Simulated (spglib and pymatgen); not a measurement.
Simulated powder pattern, Cu Kα1, λ = 1.54056 Å (kinematic, ideal powder, no thermal factors, no anomalous dispersion; the 14 strongest lines at most, above 1 %, up to 2θ = 90°):

```csv
2θ (°),I/Imax (%)
19.61,100
24.04,41
31.58,24
32.64,29
34.72,24
35.30,42
35.71,50
35.83,34
37.13,25
38.01,23
39.84,37
40.21,29
41.15,26
46.22,26
```

Question: Pick the candidate that matches the pattern.
A. Y5Ir2, C2/c (No. 15), a = 15.7794 Å, b = 6.5493 Å, c = 7.2313 Å, α = γ = 90.00°, β = 96.75°
B. YIr2, Fd-3m, origin choice 1 (No. 227), a = b = c = 7.5495 Å, α = β = γ = 90.00°
C. Y3Ge4, Cmcm (No. 63), a = 4.0723 Å, b = 10.6667 Å, c = 14.2658 Å, α = β = γ = 90.00°
D. YIr3, R-3m, hexagonal axes (No. 166), a = b = 5.2842 Å, c = 26.2386 Å, α = β = 90.00°, γ = 120.00°

Answer: A, Y5Ir2, C2/c (No. 15), a = 15.7794 Å, b = 6.5493 Å, c = 7.2313 Å, α = γ = 90.00°, β = 96.75°

Other candidates: YIr2, DFT-relaxed, Materials Project mp-2762; Y3Ge4, DFT-relaxed, Materials Project mp-17381; YIr3, DFT-relaxed, Materials Project mp-1095497.

Structure: Materials Project mp-1104365, relaxed with DFT. Worked out with spglib and pymatgen to 0.01 Å.
